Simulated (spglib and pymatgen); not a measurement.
Simulated powder pattern, Cu Kα1, λ = 1.54056 Å (kinematic, ideal powder, no thermal factors, no anomalous dispersion; the 14 strongest lines at most, above 1 %, up to 2θ = 90°):

```
2θ (°)  I/Imax (%)
------  ----------
21.02           34
24.73           24
27.70           45
32.68           46
35.03          100
39.58           18
42.80           17
51.75           17
52.39           19
57.06           27
58.62           16
59.70           11
69.88           16
73.36           12
```

To which candidate does the pattern belong?
(A) Tb(SiRh)2, I4/mmm (No. 139), a = b = 4.0437 Å, c = 9.9609 Å, α = β = γ = 90.00°
(B) TbMgCo4, F-43m (No. 216), a = b = c = 7.0089 Å, α = β = γ = 90.00°
(C) Tb2MgSi2, P4/mbm (No. 127), a = b = 7.1945 Å, c = 4.2224 Å, α = β = γ = 90.00°
(D) TbSi3Rh, I4mm (No. 107), a = b = 4.1586 Å, c = 9.7558 Å, α = β = γ = 90.00°

C, Tb2MgSi2, P4/mbm (No. 127), a = b = 7.1945 Å, c = 4.2224 Å, α = β = γ = 90.00°

Other candidates: TbMgCo4, DFT-relaxed, Materials Project mp-1070837; TbSi3Rh, DFT-relaxed, Materials Project mp-1068827; Tb(SiRh)2, DFT-relaxed, Materials Project mp-3097.

Structure: Materials Project mp-1205816, relaxed with DFT. Worked out with spglib and pymatgen to 0.01 Å.
